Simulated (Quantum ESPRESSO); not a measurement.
**Effort and miss along a sweep of K_POINTS: Li2H2SO5 (P1, 20 atoms in the cell)**

Cell: a = 5.4537 Å, b = 4.8570 Å, c = 8.1734 Å, α = 90.00°, β = 107.37°, γ = 90.00°.

Method of the run: LDA (PZ), GBRV 1.5 ultrasoft (LDA) pseudopotentials (plane waves; Quantum ESPRESSO).

Base settings: ecutwfc = 40 Ry; ecutrho = 200 Ry; occupations = smearing; smearing = fd; degauss = 0.0036749 Ry; K_POINTS = automatic 3 3 2 0 0 0; conv_thr = 1e-09 Ry; mixing_beta = 0.3.

Misses are taken against the tightest run, automatic 5 5 3 0 0 0, which need not be fully converged itself. The energy is the free energy per atom.

The count of work is k-points × plane waves × bands × iterations; it is no time, and leaves out set-up, grids and terms that scale otherwise. Core times come from one kind of shared machine and are given to one figure; runs under 30 s give none.

The starting cell comes from a database of published, mostly measured structures (it also holds non-ambient and calculated ones), without a prior relaxation at this level. Its atoms were displaced at random from the sites of space group no. 4. In the base run, with a pressure of about 3 GPa the cell is away from its equilibrium volume at this level. In the base run, forces exceed 1 eV/Å.

The runs (K_POINTS): automatic 1 1 1 0 0 0 | automatic 2 2 1 0 0 0 | automatic 2 2 2 0 0 0 | automatic 3 3 2 0 0 0 | automatic 4 4 3 0 0 0 | automatic 5 5 3 0 0 0.

### Question
Which is the coarsest setting among those run that, with all tighter ones, holds the energy within 20 meV/atom of the reference, and what does it save?

### Answer
automatic 2 2 1 0 0 0, off by 0.99 meV/atom; it needs 0.11 of the reference's count of work and about 0.3 of the reference's time.

### Question
Which is the coarsest setting among those run that, with all tighter ones, holds the energy within 0.5 meV/atom of the reference, and what does it save?

### Answer
automatic 2 2 2 0 0 0, off by 0.32 meV/atom; its saving against the reference is no more than about a factor of 2 in time.

```
K_POINTS               energy less reference (meV/atom)  largest difference in the force on any atom (eV/Å)  count of work / reference  core time / reference (rough)
---------------------  --------------------------------  --------------------------------------------------  -------------------------  -----------------------------
automatic 1 1 1 0 0 0                             23.68                                               0.615                      0.028                            0.2
automatic 2 2 1 0 0 0                              0.99                                               0.032                       0.11                            0.3
automatic 2 2 2 0 0 0                              0.32                                               0.014                       0.23                            0.6
automatic 3 3 2 0 0 0                              0.01                                               0.000                       0.26                            0.6
automatic 4 4 3 0 0 0                              0.00                                               0.000                       0.68                            0.9
automatic 5 5 3 0 0 0                              0.00                                               0.000                        1.0                              1
```
